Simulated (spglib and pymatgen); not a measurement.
VSb2 in I4/mcm

Space group I4/mcm (No. 140); a = b = 6.560 Å, c = 5.629 Å, α = β = γ = 90.00°

```tsv
atom	site	symmetry	x	y	z
V	4a	422	0.0000	0.0000	0.2500
Sb	8h	m.2m	0.1557	0.3443	0.0000
```

What layers does a cut along (110) meet, and what is the surface unit cell?

Surface mesh 5.426 Å × 5.426 Å, angle 117.5°, area 26.11 Å². The stacking repeats (up to a lateral shift) every 4.639 Å. Layers (atoms within 0.1 Å grouped), per mesh:

```csv
layer,height (Å),atoms,gap to next (Å)
1,0.00,Sb2,1.44
2,1.44,Sb,0.87
3,2.32,V2,0.87
4,3.19,Sb,1.44
```

The structure is the DFT-relaxed one (GGA, GGA+U or r2SCAN) of Materials Project entry mp-2851. Analysis: spglib and pymatgen, 0.01 Å.
